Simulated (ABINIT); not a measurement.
## Short convergence ladders for WSi2 (I4mm, 3 atoms in the cell)

```xyz
3
Lattice="-1.6002 1.6002 3.9033 1.6002 -1.6002 3.9033 1.6002 1.6002 -3.9033" Properties=species:S:1:pos:R:3 pbc="T T T"
Si     0.0000     0.0000     5.2413
Si     0.0000     0.0000     2.6152
W      0.0000     0.0000     0.0000
```

Base method: PBE, norm-conserving pseudopotentials (PseudoDojo nc-sr-05 PBE standard) (plane waves; ABINIT).

Base settings: pseudos = [Si.upf, W.upf]; ecut = 37 Ha; ixc = 11; occopt = 7; tsmear = 0.00367493 Ha; ngkpt = 5 5 5; nshiftk = 1; shiftk = 0 0 0; potentials = PseudoDojo nc-sr-05 PBE standard; nband = 16.

The count of work is k-points × plane waves × bands × iterations; it is no time. 

**The cutoff for other potential files**

Level: DFT, PBE, plane waves, PAW (JTH v2.0 PBE PAW).

In this ladder: pseudos = [Si.GGA_PBE-JTH.xml, W.GGA_PBE-JTH.xml]; potentials = JTH v2.0 PBE PAW; pawxcdev = 0. Moved along: pawecutdg.

The mesh stays at the base's, so the ladder's end is converged at best in this setting alone.

Only quantities that move along the ladder and can be compared are tabulated.

| ecut | free energy less the last step's (meV/atom) | pressure (GPa) | count of work / last |
|---|---|---|---|
| 9 Ha | 124.06 | 2.77 | 0.027 |
| 11 Ha | 74.12 | 4.24 | 0.090 |
| 14 Ha | 27.39 | 4.62 | 0.18 |
| 20 Ha | 9.01 | 5.55 | 0.34 |
| 30 Ha | 1.53 | 5.69 | 0.57 |
| 40 Ha | 0.00 | 5.75 | 1.0 |

Coarsest ecut that holds the pressure within 0.5 GPa of the last step, with all finer ones: 20 Ha, at 0.34 of the last step's count of work; the step before is off by 1.1 GPa.

Coarsest ecut that holds the free energy within 5 meV/atom of the last step, with all finer ones: 30 Ha; the step before is off by 9.0 meV/atom.

At the lowest cutoff the pressure lies 3.0 GPa under the last step's, the usual sign of Pulay stress in an incomplete plane-wave basis.

**The relaxed cell against the cutoff**

On WSi2 (I4/mmm, 3 atoms in the cell): atoms on their sites.

In this ladder: ionmov = 3; ntime = 40; tolmxf = 5e-05 Ha/bohr; optcell = 2; dilatmx = 1.08; ecutsm = 0.5 Ha.

The mesh stays at the base's, so the ladder's end is converged at best in this setting alone.

Only quantities that move along the ladder and can be compared are tabulated.

| ecut | relaxed volume (Å³/atom) | relaxation steps |
|---|---|---|
| 18 Ha | 13.589 | 5 |
| 26 Ha | 13.676 | 8 |
| 31 Ha | 13.675 | 8 |
| 44 Ha | 13.674 | 8 |

Coarsest ecut that holds the relaxed volume within 0.068 Å³/atom of the last step, with all finer ones: 26 Ha; the step before is off by 0.085 Å³/atom.

At the lowest cutoff the cell relaxes to a volume 0.6 % smaller than at the highest.

On the base run: the starting cell has typed, rounded lattice constants, without a prior relaxation at this level. Its lattice was rescaled by up to half a per cent. One atom was moved a little off its site on purpose. Spin polarisation is off. Without a gap this mesh is coarse (it stands for a supercell whose shortest vector is 16 Å).
